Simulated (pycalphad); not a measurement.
# Effect of Al content in Mg-Al-Li

Computed with pycalphad from the COST 507 light-alloy database (1999), at 1 atm. These are 1990s assessments: newer ones move some temperatures and phases. Amounts are mole fractions of atoms. Kinetics are ignored, which matters at the lower temperatures.

```tsv
alloy	liquidus (°C)	first solid	solidus (°C)	phases at 117 °C
Mg-0.15Al-6.71Li (at.%)	635	HCP_A3	628	HCP_A3 1.00, ALLI under 0.01
Mg-0.29Al-6.71Li (at.%)	634	HCP_A3	625	HCP_A3 0.99, ALLI 0.01
Mg-0.59Al-6.71Li (at.%)	632	HCP_A3	619	HCP_A3 0.99, ALLI 0.01
Mg-1.77Al-6.71Li (at.%)	626	HCP_A3	592	HCP_A3 0.96, ALLI 0.04
Mg-2.36Al-6.71Li (at.%)	622	HCP_A3	578	HCP_A3 0.95, ALLI 0.05
```

Database names, with the compositions (at.%) that they take in these runs: ALLI: Li 50 Al 48 Mg 2. HCP_A3 is hcp.
